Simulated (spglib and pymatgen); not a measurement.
A powder of CeB$_{2}$Ir$_{3}$ is hexagonal.

Simulated powder pattern, Cu Kα1, λ = 1.54056 Å (kinematic, ideal powder, no thermal factors, no anomalous dispersion; the 18 strongest lines at most, above 1 %, up to 2θ = 90°):

| 2θ (°) | I/Imax (%) |
|---|---|
| 18.38 | 4.5 |
| 29.26 | 22 |
| 34.78 | 50 |
| 37.26 | 100 |
| 44.00 | 30 |
| 48.06 | 40 |
| 58.98 | 22 |
| 60.69 | 8.7 |
| 65.59 | 9.1 |
| 67.18 | 19 |
| 73.41 | 29 |
| 74.92 | 10 |
| 77.92 | 10 |
| 79.41 | 12 |
| 86.78 | 8.0 |

Q: What lattice and cell parameters give these lines?

A: Centring P, a = 5.5691 Å, b = 5.5691 Å, c = 3.0493 Å, α = 90.00°, β = 90.00°, γ = 120.00°. Lines: 18.38° (1 0 -1 0), 29.26° (0001), 34.78° (1 0 -1 1), 37.26° (2 0 -2 0), 44.00° (1 1 -2 1), 48.06° (2 0 -2 1), 58.98° (2 1 -3 1), 60.69° (0002), 65.59° (3 0 -3 1), 67.18° (2 2 -4 0), 73.41° (2 0 -2 2), 74.92° (2 2 -4 1), 77.92° (3 1 -4 1), 79.41° (4 0 -4 0), 86.78° (4 0 -4 1). The structure behind the pattern has space group P6/mmm (No. 191); the lines alone need not fix it.

Coordinates from mp-11593 of the Materials Project (computed, not measured). Analysis: spglib and pymatgen, 0.01 Å.
